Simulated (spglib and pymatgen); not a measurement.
**SbO2F in Cc**

Space group Cc (No. 9); a = 8.593 Å, b = 5.145 Å, c = 5.461 Å, α = γ = 90.00°, β = 124.47°

```
atom  site  symmetry       x       y       z
----  ----  --------  ------  ------  ------
Sb      4a         1  0.0295  0.2193  0.8492
O       4a         1  0.2893  0.1162  0.0863
O       4a         1  0.4610  0.5794  0.0997
F       4a         1  0.0989  0.5561  0.1011
```

**Question.** List all atoms of the conventional cell.

**Answer.** 16 atoms, in fractional coordinates:

```tsv
atom	x	y	z
Sb	0.0295	0.2193	0.8492
Sb	0.0295	0.7807	0.3492
Sb	0.5295	0.2807	0.3492
Sb	0.5295	0.7193	0.8492
O	0.2893	0.1162	0.0863
O	0.2893	0.8838	0.5863
O	0.7893	0.3838	0.5863
O	0.7893	0.6162	0.0863
O	0.4610	0.4206	0.5997
O	0.4610	0.5794	0.0997
O	0.9610	0.0794	0.0997
O	0.9610	0.9206	0.5997
F	0.0989	0.4439	0.6011
F	0.0989	0.5561	0.1011
F	0.5989	0.0561	0.1011
F	0.5989	0.9439	0.6011
```

The structure is the DFT-relaxed one (GGA, GGA+U or r2SCAN) of Materials Project entry mp-752561. Worked out with spglib and pymatgen to 0.01 Å.
